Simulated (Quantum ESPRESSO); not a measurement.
```xyz
4
Lattice="3.8186 0.0000 0.0000 -1.9093 3.3070 0.0000 0.0000 0.0000 6.6542" Properties=species:S:1:pos:R:3 pbc="T T T"
Ba     0.0000     2.2047     1.6636
Ba     1.9093     1.1023     4.9907
O      0.0000     0.0000     3.3271
O      0.0000     0.0000     0.0000
```
Geometry: a computed entry of the Materials Project; it was not checked against measured cells. It is BaO in P6₃/mmc; whether this form has been observed was not checked. Stability against distortions was not tested.

With PBE (a modified build of Quantum ESPRESSO; gradients by PAW reconstruction on its ground state; JTH PAW datasets, 22.5 Ha):

```csv
quantity,PBE
Vzz Ba (a.u.),-1.206
```

Cores are frozen. Ba had no test against all-electron runs. Spin–orbit coupling is left out, a limit on Ba. Static lattice: thermal averaging is not included.

Task: What does the LDA, on its own JTH datasets and the same geometry, give?

Result: 
| quantity | LDA | LDA − PBE |
|---|---|---|
| Vzz Ba (a.u.) | -1.240 | -0.035 |
